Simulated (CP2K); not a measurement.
```xyz
4
Lattice="3.7723 0.0000 0.0000 -3.7723 3.7723 0.0000 0.0000 0.0000 18.0828" Properties=species:S:1:pos:R:3 pbc="T T T"
Si     1.8879     0.0098     7.0595
Si    -1.9225     1.9094    11.0020
Si     0.0095     1.8669     9.7453
Si     0.0252    -0.0138     8.3589
```

Level of theory: CP2K with PBE, GPW, DZVP-MOLOPT-SR-GTH basis, GTH-PBE potentials (GTH_POTENTIALS).

The set-up and first iterations of a CP2K log for a (100) slab of Si (cut from a parent of space group no. 227; 4 atoms in the cell):

```
 GLOBAL| Method name                                                        CP2K
 GLOBAL| Project name                                                       calc
 GLOBAL| Run type                                                   ENERGY_FORCE

 TOTAL NUMBERS AND MAXIMUM NUMBERS

  Total number of            - Atomic kinds:                                   1
                             - Atoms:                                          4
                             - Shell sets:                                     4
                             - Shells:                                        20
                             - Primitive Cartesian functions:                 16
                             - Cartesian basis functions:                     56
                             - Spherical basis functions:                     52

  Maximum angular momentum of- Orbital basis functions:                        2
   [... lines left out ...]
                        max_diis:                                              4
                        eps_scf:                                        1.00E-06
                        eps_diis:                                       1.00E-01
                        eps_eigval:                                     1.00E-05
                        level_shift [a.u.]:                             0.000000
                        added MOs                                         4    0
                        Mixing method:                            BROYDEN_MIXING
                                                charge density mixing in g-space
                        Smear method:                                   GAUSSIAN
                        Smearing width (sigma) [a.u.]:                  3.67E-03
                        Accuracy threshold:                             1.00E-10
                        No outer SCF

 Extrapolation method: initial_guess

 Number of electrons:                                                         16
 Number of occupied orbitals:                                                  8
 Number of molecular orbitals:                                                12

 Number of orbital functions:                                                 52
 Number of independent orbital functions:                                     52
 SCF WAVEFUNCTION OPTIMIZATION

  Step     Update method      Time    Convergence         Total energy    Change
     1 NoMix/Diag. 0.20E+00      -     0.98349353       -15.7149616065 -1.57E+01
     2 Broy./Diag. 0.20E+00      -     0.01203230       -15.7253946464 -1.04E-02
     3 Broy./Diag. 0.20E+00      -     0.05431881       -15.5346304872  1.91E-01
     4 Broy./Diag. 0.20E+00      -     0.00256860       -15.6159086974 -8.13E-02
     5 Broy./Diag. 0.20E+00      -     0.00738178       -15.6006613867  1.52E-02
     6 Broy./Diag. 0.20E+00      -     0.00051775       -15.6004821066  1.79E-04
```

Problem. Will this run converge, and how will it end?

Solution. The run converged in 25 iterations. Convergence of the loop says nothing yet on basis, mesh or lower states. It ends on: free energy E − TS -424.6977 eV; Fermi level (on the code's own zero) -2.01 eV; pressure averaged over the cell with its vacuum 0.80 GPa; largest force (vector length) 1.184 eV/Å. The log goes on:

```
   [... 15 lines left out ...]
    22 Broy./Diag. 0.20E+00      -     0.00000542       -15.6073608335 -3.17E-06
    23 Broy./Diag. 0.20E+00      -     0.00000196       -15.6073591745  1.66E-06
    24 Broy./Diag. 0.20E+00      -     0.00000192       -15.6073557876  3.39E-06
    25 Broy./Diag. 0.20E+00      -     0.00000013       -15.6073527067  3.08E-06
  *** SCF run converged in    25 steps ***

  Overlap energy of the core charge distribution:               0.00000000009536
  Self energy of the core charge distribution:                -41.03196971256410
  Core Hamiltonian energy:                                      8.49791285722422
  Hartree energy:                                              21.58344914946090
  Exchange-correlation energy:                                 -4.65629691826724
  Smearing free energy correction:                             -0.00044808260486
  Fermi energy:                                                -0.07404222111477

  Total energy:                                               -15.60735270672514
  Total energy (extrapolated to sigma->0):                    -15.60712866542271

 ENERGY| Total FORCE_EVAL ( QS ) energy [hartree]            -15.607351488000852

 FORCES| Atomic forces [hartree/bohr]
 FORCES|   Atom     x               y               z               |f|
   [... lines left out ...]
 FORCES| Total atomic force                                       6.23206275E-09

 STRESS| Analytical stress tensor [bar]
 STRESS|                        x                   y                   z
 STRESS|      x        1.54837153036E+04   3.75011819330E+02   2.56572916294E+03
 STRESS|      y        3.75011819330E+02  -9.24347605961E+03   6.61377385534E+02
 STRESS|      z        2.56572916294E+03   6.61377385534E+02   1.79050389152E+04
 STRESS| 1/3 Trace                                             8.04842605304E+03
```

For comparison: a first run was changed to give this one (lattice scaled in the plane by 0.98), and from it to this one the free energy drops by 3.3 meV/atom and the largest force goes from 0.941 to 1.184 eV/Å.

The starting cell comes from a database of computed structures (which also holds hypothetical and non-ambient phases and stackings), without a prior relaxation at this level. The slab is cut from that crystal, and its faces are unrelaxed. Its atoms were displaced at random. For this run, on top of that: lattice scaled in the plane by 0.98. Spin polarisation is off, though cut faces can carry moments; the slab shows no gap. Values carry the incompleteness of an atom-centred basis. Forces in this geometry exceed 1 eV/Å.

The run was DFT PBE, GPW, DZVP-MOLOPT-SR-GTH basis, GTH-PBE potentials (GTH_POTENTIALS). Main settings of its input:

- CUTOFF: 400 Ry
- REL_CUTOFF: 50 Ry
- SMEAR/METHOD: GAUSSIAN
- SIGMA: 0.1 eV
- KPOINTS/SCHEME: MONKHORST-PACK 8 6 1
- GAMMA_CENTERED: T
- XC_FUNCTIONAL: PBE
- Si/BASIS_SET: DZVP-MOLOPT-SR-GTH-q4
- Si/POTENTIAL: GTH-PBE-q4
- METHOD: GPW
- EPS_DEFAULT: 1e-10
- NGRIDS: 4
